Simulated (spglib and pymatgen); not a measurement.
# ErTiSi: a form to analyse

```
CELL_PARAMETERS angstrom
      3.99006     0.00000     0.00000
      0.00000     3.99006     0.00000
      0.00000     0.00000     7.56652
ATOMIC_POSITIONS crystal
  Er 0.00000 0.50000 0.34808
  Er 0.50000 0.00000 0.65192
  Ti 0.00000 0.00000 0.00000
  Ti 0.50000 0.50000 0.00000
  Si 0.00000 0.50000 0.75864
  Si 0.50000 0.00000 0.24136
```

**Question.** Compute the reciprocal basis b1, b2, b3 (a_i·b_j = 2π δ_ij).

**Answer.** rows in 1/Å:
```
1.5747  0.0000  0.0000
0.0000  1.5747  0.0000
0.0000  0.0000  0.8304
```

Zone volume 2.059 Å⁻³.

**Question.** How many irreducible k-points remain of a Γ-centred 12×12×6 mesh, with time reversal?

**Answer.** 112 of 864.

Structure: Materials Project mp-20918, relaxed with DFT. By spglib and pymatgen, symprec 0.01 Å.
